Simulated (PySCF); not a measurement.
Gas-phase reaction: 2 GaH2Cl + N2H2 → 2 GaH3 + 2 Cl + N2

Computed with PySCF and rigid-rotor harmonic-oscillator thermochemistry at 1 bar. † marks an energy on the PBE0/def2-TZVP geometry and frequencies; other levels use their own. MP2 and CCSD(T) freeze the core. 6-31G* has spherical d functions here. Open shells (unrestricted): Cl (multiplicity 2, electronic degeneracy 6); the rest are closed-shell singlets. Spin-orbit splitting is ignored; it lowers the true energy and changes the entropy of Cl. B3LYP is the form with VWN-RPA correlation. Ga: all electrons, no relativistic terms. GaH2Cl, GaH3: computed as isolated molecules; such fragments, hydroxides, amides, oligomers or adducts are transient or little studied in the gas. MP2 isn't extrapolated to the basis-set limit; its ΔH°(298 K) is 407.6 kJ in def2-SVP and 461.1 kJ in def2-TZVPP. CCSD(T) isn't extrapolated to the basis-set limit; its ΔH°(298 K) is 397.7 kJ in def2-SVP and 436.9 kJ in def2-TZVPP. The harmonic model lacks anharmonicity and excited electronic states, which grow with temperature; levels with a mode under 35 cm⁻¹ are left out.

ΔH° and ΔS° at 298 K: B3LYP/6-31G* 431 kJ, 217 J/K; CCSD(T)/def2-SVP† 398 kJ, 218 J/K; MP2/def2-SVP† 408 kJ, 218 J/K.

**Question.** With the heat capacities included, give log10 K (1 bar) at 500, 1000, 1200, 1600, 2000 K from B3LYP/6-31G*, CCSD(T)/def2-SVP†, MP2/def2-SVP†.

**Answer.** 
| T (K) | B3LYP/6-31G* | CCSD(T)/def2-SVP† | MP2/def2-SVP† |
|---|---|---|---|
| 500 | -33.7 | -30.1 | -31.1 |
| 1000 | -10.9 | -9.1 | -9.6 |
| 1200 | -7.0 | -5.5 | -6.0 |
| 1600 | -2.3 | -1.1 | -1.4 |
| 2000 | 0.6 | 1.6 | 1.3 |
